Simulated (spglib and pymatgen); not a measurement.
## YZnCuP₂: one structure

This cell was written in a non-standard basis with a shifted origin.

```yaml
crystal:
  lattice:
    - [-6.99565, -1.14003, -2.84045]
    - [2.83010, -2.91563, 6.46503]
    - [-9.29948, -1.73685, 0.31899]
  atoms:
    - { symbol: Cu, position: [0.85304, 0.31932, 0.02221] }
    - { symbol: P, position: [0.23585, 0.70213, 0.63940] }
    - { symbol: P, position: [0.41647, 0.88275, 0.12544] }
    - { symbol: Y, position: [0.84134, 0.30762, 0.36724] }
    - { symbol: Zn, position: [0.78270, 0.24898, 0.75921] }
```

Question: Find the space group, the conventional cell and the occupied Wyckoff positions.

Answer: Trigonal, point group 3m, Pearson symbol hP5; the primitive cell holds 5 atoms. Sites, in one of the equivalent choices of origin:

Space group P3m1 (No. 156); a = b = 3.9555 Å, c = 6.5315 Å, α = β = 90.00°, γ = 120.00°

```json
[
 {"atom": "Y", "site": "1b", "symmetry": "3m.", "x": "0.3333", "y": "0.6667", "z": "0.9845"},
 {"atom": "Zn", "site": "1a", "symmetry": "3m.", "x": "0.0000", "y": "0.0000", "z": "0.3765"},
 {"atom": "Cu", "site": "1c", "symmetry": "3m.", "x": "0.6667", "y": "0.3333", "z": "0.6395"},
 {"atom": "P", "site": "1c", "symmetry": "3m.", "x": "0.6667", "y": "0.3333", "z": "0.2567"},
 {"atom": "P", "site": "1a", "symmetry": "3m.", "x": "0.0000", "y": "0.0000", "z": "0.7427"}
]
```

The structure is the DFT-relaxed one (GGA, GGA+U or r2SCAN) of Materials Project entry mp-1215705. (spglib and pymatgen; tolerance 0.01 Å.)
